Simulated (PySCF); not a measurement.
GeHF2Br, SMILES [F][GeH]([F])[Br].

Geometry optimised at B3LYP-D3(BJ)/def2-SVP. This is a generated structure with no PubChem entry under its InChIKey; it may be hypothetical.

All values below come from TDDFT-B3LYP/def2-SVPD (PySCF 2.14.0).

Vertical excitations. Gas-phase values at a fixed geometry. State labels are in the subgroup Cs.

Computed excitation energies, oscillator strengths and character:
| state | symmetry | energy (eV) | λ (nm) | f | main pairs |
|---|---|---|---|---|---|
| S1 | A' | 6.05 | 205 | 0.015 | HOMO→LUMO 99 % |
| S2 | A" | 6.05 | 205 | 0.009 | HOMO−1→LUMO 99 % |
| S3 | A" | 7.41 | 167 | 0.001 | HOMO→LUMO+1 99 % |
| S4 | A' | 7.52 | 165 | 0.008 | HOMO−1→LUMO+1 76 %, HOMO−2→LUMO 22 % |
| S5 | A' | 7.73 | 160 | 0.025 | HOMO→LUMO+2 66 %, HOMO−2→LUMO 28 % |
| S6 | A" | 7.82 | 159 | 0.001 | HOMO−1→LUMO+2 98 % |
| S7 | A' | 8.38 | 148 | 0.100 | HOMO→LUMO+3 90 % |
| S8 | A" | 8.41 | 147 | 0.072 | HOMO−1→LUMO+3 98 % |
| S9 | A' | 8.41 | 147 | 0.281 | HOMO−2→LUMO 28 %, HOMO→LUMO+2 22 %, HOMO−3→LUMO 21 %, HOMO−1→LUMO+1 9 % |
| S10 | A" | 8.53 | 145 | 0.010 | HOMO−4→LUMO 94 % |
| T1 | A' | 5.52 | 225 | 0 | HOMO→LUMO 98 % |
| T2 | A" | 5.57 | 223 | 0 | HOMO−1→LUMO 98 % |
| T3 | A' | 6.64 | 187 | 0 | HOMO−2→LUMO 95 % |
| T4 | A' | 7.20 | 172 | 0 | HOMO−1→LUMO+1 93 % |
Triplets are in the Tamm–Dancoff approximation, which puts them higher than full response would, so one can lie above its singlet here.
